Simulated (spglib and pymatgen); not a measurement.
Ga2CoS4 structure problem

A powder of Ga$_{2}$CoS$_{4}$ is tetragonal.

Simulated powder pattern, Cu Kα, λ = 1.54184 Å (kinematic, ideal powder, no thermal factors, no anomalous dispersion; the 18 strongest lines at most, above 1 %, up to 2θ = 90°):

```
2θ (°)  I/Imax (%)
------  ----------
16.87          5.6
18.77           24
23.78          5.4
29.30          100
30.60          8.7
33.88          3.3
38.07          3.3
39.01          9.1
46.29          4.6
46.47          2.7
48.67           21
48.84           42
57.82           26
58.13           13
71.28          6.4
71.83          3.1
78.87          5.1
79.14           10
```

Problem. Assign Miller indices and find the cell.

Solution. Centring I, a = 5.292 Å, b = 5.292 Å, c = 10.514 Å, α = 90.00°, β = 90.00°, γ = 90.00°. Lines: 16.87° (002), 18.77° (101), 23.78° (110), 29.30° (112), 30.60° (103), 33.88° (200), 38.07° (202), 39.01° (121)+(211), 46.29° (213)+(123), 46.47° (105), 48.67° (220), 48.84° (204), 57.82° (312)+(132), 58.13° (116), 71.28° (400), 71.83° (008), 78.87° (332), 79.14° (136)+(316). The structure behind the pattern has space group I-4 (No. 82); the lines alone need not fix it.

The structure is the DFT-relaxed one (GGA, GGA+U or r2SCAN) of Materials Project entry mp-4152. Worked out with spglib and pymatgen to 0.01 Å.
